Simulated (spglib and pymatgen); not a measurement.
Here is the system:

```yaml
crystal:
  lattice:
    - [6.31282, -6.48959, 0.00000]
    - [6.31282, 6.48959, 0.00000]
    - [-2.76588, 0.00000, 6.10883]
  atoms:
    - { symbol: Na, position: [0.27520, 0.72480, 0.25000] }
    - { symbol: Na, position: [0.72480, 0.27520, 0.75000] }
    - { symbol: Na, position: [0.98320, 0.01680, 0.25000] }
    - { symbol: Na, position: [0.01680, 0.98320, 0.75000] }
    - { symbol: Na, position: [0.50000, 0.50000, 0.00000] }
    - { symbol: Na, position: [0.50000, 0.50000, 0.50000] }
    - { symbol: In, position: [0.92890, 0.61610, 0.34580] }
    - { symbol: In, position: [0.07110, 0.38390, 0.65420] }
    - { symbol: In, position: [0.38390, 0.07110, 0.15420] }
    - { symbol: In, position: [0.61610, 0.92890, 0.84580] }
    - { symbol: P, position: [0.13790, 0.34110, 0.13330] }
    - { symbol: P, position: [0.86210, 0.65890, 0.86670] }
    - { symbol: P, position: [0.65890, 0.86210, 0.36670] }
    - { symbol: P, position: [0.34110, 0.13790, 0.63330] }
    - { symbol: P, position: [0.72550, 0.27450, 0.25000] }
    - { symbol: P, position: [0.27450, 0.72550, 0.75000] }
    - { symbol: O, position: [0.56240, 0.26000, 0.28160] }
    - { symbol: O, position: [0.43760, 0.74000, 0.71840] }
    - { symbol: O, position: [0.74000, 0.43760, 0.21840] }
    - { symbol: O, position: [0.26000, 0.56240, 0.78160] }
    - { symbol: O, position: [0.74490, 0.15350, 0.04430] }
    - { symbol: O, position: [0.25510, 0.84650, 0.95570] }
    - { symbol: O, position: [0.84650, 0.25510, 0.45570] }
    - { symbol: O, position: [0.15350, 0.74490, 0.54430] }
    - { symbol: O, position: [0.98980, 0.66620, 0.08420] }
    - { symbol: O, position: [0.01020, 0.33380, 0.91580] }
    - { symbol: O, position: [0.33380, 0.01020, 0.41580] }
    - { symbol: O, position: [0.66620, 0.98980, 0.58420] }
    - { symbol: O, position: [0.83580, 0.83240, 0.87980] }
    - { symbol: O, position: [0.16420, 0.16760, 0.12020] }
    - { symbol: O, position: [0.16760, 0.16420, 0.62020] }
    - { symbol: O, position: [0.83240, 0.83580, 0.37980] }
    - { symbol: O, position: [0.55810, 0.71310, 0.32760] }
    - { symbol: O, position: [0.44190, 0.28690, 0.67240] }
    - { symbol: O, position: [0.28690, 0.44190, 0.17240] }
    - { symbol: O, position: [0.71310, 0.55810, 0.82760] }
    - { symbol: O, position: [0.59370, 0.93510, 0.17550] }
    - { symbol: O, position: [0.40630, 0.06490, 0.82450] }
    - { symbol: O, position: [0.06490, 0.40630, 0.32450] }
    - { symbol: O, position: [0.93510, 0.59370, 0.67550] }
```

### Question
Determine the space group and list the independent atoms.

### Answer
Monoclinic, point group 2/m, Pearson symbol mS80; the primitive cell holds 40 atoms. Sites, in one of the equivalent choices of origin:

Space group C2/c (No. 15); a = 12.626 Å, b = 12.979 Å, c = 6.706 Å, α = 90.00°, β = 114.36°, γ = 90.00°

```json
[
 {"atom": "Na", "site": "4e", "symmetry": "2", "x": "0.0000", "y": "0.2752", "z": "0.2500"},
 {"atom": "Na", "site": "4e", "symmetry": "2", "x": "0.0000", "y": "0.0168", "z": "0.7500"},
 {"atom": "Na", "site": "4b", "symmetry": "-1", "x": "0.0000", "y": "0.5000", "z": "0.0000"},
 {"atom": "In", "site": "8f", "symmetry": "1", "x": "0.2275", "y": "0.1564", "z": "0.1542"},
 {"atom": "P", "site": "8f", "symmetry": "1", "x": "0.2395", "y": "0.1016", "z": "0.6333"},
 {"atom": "P", "site": "4e", "symmetry": "2", "x": "0.0000", "y": "0.7255", "z": "0.2500"},
 {"atom": "O", "site": "8f", "symmetry": "1", "x": "0.4112", "y": "0.1512", "z": "0.2816"},
 {"atom": "O", "site": "8f", "symmetry": "1", "x": "0.4492", "y": "0.2957", "z": "0.0443"},
 {"atom": "O", "site": "8f", "symmetry": "1", "x": "0.1720", "y": "0.1618", "z": "0.4158"},
 {"atom": "O", "site": "8f", "symmetry": "1", "x": "0.1659", "y": "0.0017", "z": "0.6202"},
 {"atom": "O", "site": "8f", "symmetry": "1", "x": "0.1356", "y": "0.4225", "z": "0.3276"},
 {"atom": "O", "site": "8f", "symmetry": "1", "x": "0.2644", "y": "0.3293", "z": "0.1755"}
]
```

Coordinates from mp-17349 of the Materials Project (computed, not measured). By spglib and pymatgen, symprec 0.01 Å.
